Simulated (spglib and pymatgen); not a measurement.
Space group Pnma (No. 62); a = 8.4914 Å, b = 4.3174 Å, c = 5.7110 Å, α = 90.00°, β = 90.00°, γ = 90.00°

```tsv
atom	site	symmetry	x	y	z
Li	4c	.m.	0.1455	0.2500	0.0803
B	4c	.m.	0.3631	0.2500	0.3475
H	8d	1	0.2813	0.0207	0.3185
H	4c	.m.	0.4687	0.2500	0.2037
H	4c	.m.	0.0880	0.7500	0.0485
```

Q: List all atoms of the conventional cell.

A: 24 atoms, in fractional coordinates:

```json
[
 {"atom": "Li", "x": "0.1455", "y": "0.2500", "z": "0.0803"},
 {"atom": "Li", "x": "0.3545", "y": "0.7500", "z": "0.5803"},
 {"atom": "Li", "x": "0.6455", "y": "0.2500", "z": "0.4197"},
 {"atom": "Li", "x": "0.8545", "y": "0.7500", "z": "0.9197"},
 {"atom": "B", "x": "0.1369", "y": "0.7500", "z": "0.8475"},
 {"atom": "B", "x": "0.3631", "y": "0.2500", "z": "0.3475"},
 {"atom": "B", "x": "0.6369", "y": "0.7500", "z": "0.6525"},
 {"atom": "B", "x": "0.8631", "y": "0.2500", "z": "0.1525"},
 {"atom": "H", "x": "0.2187", "y": "0.5207", "z": "0.8185"},
 {"atom": "H", "x": "0.2187", "y": "0.9793", "z": "0.8185"},
 {"atom": "H", "x": "0.2813", "y": "0.0207", "z": "0.3185"},
 {"atom": "H", "x": "0.2813", "y": "0.4793", "z": "0.3185"},
 {"atom": "H", "x": "0.7187", "y": "0.5207", "z": "0.6815"},
 {"atom": "H", "x": "0.7187", "y": "0.9793", "z": "0.6815"},
 {"atom": "H", "x": "0.7813", "y": "0.0207", "z": "0.1815"},
 {"atom": "H", "x": "0.7813", "y": "0.4793", "z": "0.1815"},
 {"atom": "H", "x": "0.0313", "y": "0.7500", "z": "0.7037"},
 {"atom": "H", "x": "0.4687", "y": "0.2500", "z": "0.2037"},
 {"atom": "H", "x": "0.5313", "y": "0.7500", "z": "0.7963"},
 {"atom": "H", "x": "0.9687", "y": "0.2500", "z": "0.2963"},
 {"atom": "H", "x": "0.0880", "y": "0.7500", "z": "0.0485"},
 {"atom": "H", "x": "0.4120", "y": "0.2500", "z": "0.5485"},
 {"atom": "H", "x": "0.5880", "y": "0.7500", "z": "0.4515"},
 {"atom": "H", "x": "0.9120", "y": "0.2500", "z": "0.9515"}
]
```

The structure is the DFT-relaxed one (GGA, GGA+U or r2SCAN) of Materials Project entry mp-1192133. Worked out with spglib and pymatgen to 0.01 Å.
